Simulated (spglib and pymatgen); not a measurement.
```cif
data_Ag2Ge2Pr2
_chemical_formula_sum 'Pr2 Ag2 Ge2'
_space_group_name_H-M_alt 'P 1'
_space_group_IT_number 1
_cell_length_a 4.53465
_cell_length_b 4.53465
_cell_length_c 7.81447
_cell_angle_alpha 90.000
_cell_angle_beta 90.000
_cell_angle_gamma 120.000
loop_
_space_group_symop_operation_xyz
  'x, y, z'
loop_
_atom_site_label
_atom_site_type_symbol
_atom_site_fract_x
_atom_site_fract_y
_atom_site_fract_z
_atom_site_occupancy
Pr1 Pr 0.00000 0.00000 0.51357 1
Pr2 Pr 0.00000 0.00000 0.01357 1
Ag1 Ag 0.33333 0.66667 0.78027 1
Ag2 Ag 0.66667 0.33333 0.28027 1
Ge1 Ge 0.33333 0.66667 0.22895 1
Ge2 Ge 0.66667 0.33333 0.72895 1
```

Q: Determine the space group and list the independent atoms.

A: Hexagonal, point group 6mm, Pearson symbol hP6; the primitive cell holds 6 atoms. Sites, in one of the equivalent choices of origin:

Space group P6₃mc (No. 186); a = 4.5346 Å, b = 4.5346 Å, c = 7.8145 Å, α = 90.00°, β = 90.00°, γ = 120.00°

```json
[
 {"atom": "Pr", "site": "2a", "symmetry": "3m.", "x": "0.0000", "y": "0.0000", "z": "0.0136"},
 {"atom": "Ag", "site": "2b", "symmetry": "3m.", "x": "0.6667", "y": "0.3333", "z": "0.2803"},
 {"atom": "Ge", "site": "2b", "symmetry": "3m.", "x": "0.3333", "y": "0.6667", "z": "0.2289"}
]
```

The structure is the DFT-relaxed one (GGA, GGA+U or r2SCAN) of Materials Project entry mp-1206286. Analysis: spglib and pymatgen, 0.01 Å.
